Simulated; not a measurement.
Defect: interstitial H in amorphous Si30O12N32 (a melt-quenched model of 74 atoms), charge state -1. The step: several atoms move together, H the farthest; the atom moves 3.73 Å along (-0.04, -0.37, -0.13) of the unit cell; the moving atom starts with neighbours N at 1.04 Å and ends with N at 1.02; O at 1.96 Å. A PBE band (plane-wave PAW, the Γ point alone, 74 host sites, 147 SCF runs with any check of the saddle's order, static, no finite-size correction) gives a forward barrier of 2.41 eV. The saddle point's order was not checked. The charge state is imposed; whether it is stable for some Fermi level was not computed. Sites that were not tried may lie lower.

Single points at the band's start and saddle point can refine it. Rough cost of one point, in units of the band's mean SCF on the same machine:

```
Level                                             Cost of one point
------------------------------------------------  -----------------
PBE, a 2×2×2 k-point mesh shifted by half a step            about 9
r2SCAN at 500 eV, the Γ point alone                         about 5
```

Which of these move the barrier by more than 0.1 eV, and how far does each move it?

Not one does. PBE, a 2×2×2 k-point mesh shifted by half a step: +0.02 eV; r2SCAN at 500 eV, the Γ point alone: +0.08 eV. Each functional is compared with PBE at the same k-points.

The program is an electronic-structure code.
